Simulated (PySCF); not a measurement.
## Exercise with solution: oscillator strength and radiative lifetime

disilene (H4Si2), SMILES [SiH2]=[SiH2].

Geometry optimised at TPSSh-D3(BJ)/def2-TZVP.

TDDFT-PBE0/def2-TZVPD (PySCF) puts the first singlet state with f over 0.02 at 3.87 eV (vertical), with the transition dipole (-1.674, -0.396, 0.000) in atomic units.

### Question
Find the oscillator strength, the wavelength and the radiative lifetime that this transition would have in vacuum if emission retraced absorption.

### Answer

|μ|² = 2.9591 au, so |μ| = 4.37 D. ΔE = 3.87/27.211 = 0.1422 hartree. f = (2/3) ΔE |μ|² = 0.281 (the program prints 0.281).
λ = 1239.84/3.87 = 320 nm; ν = 31214 cm⁻¹.
Einstein's coefficient A = 0.6670 ν² f s⁻¹ (ν in cm⁻¹) = 1.8e8 s⁻¹, so τ = 1/A = 5.5 ns. This state is S1. The figure is the radiative limit of this one transition; relaxation, internal conversion, crossing to triplets and a medium change what is measured.
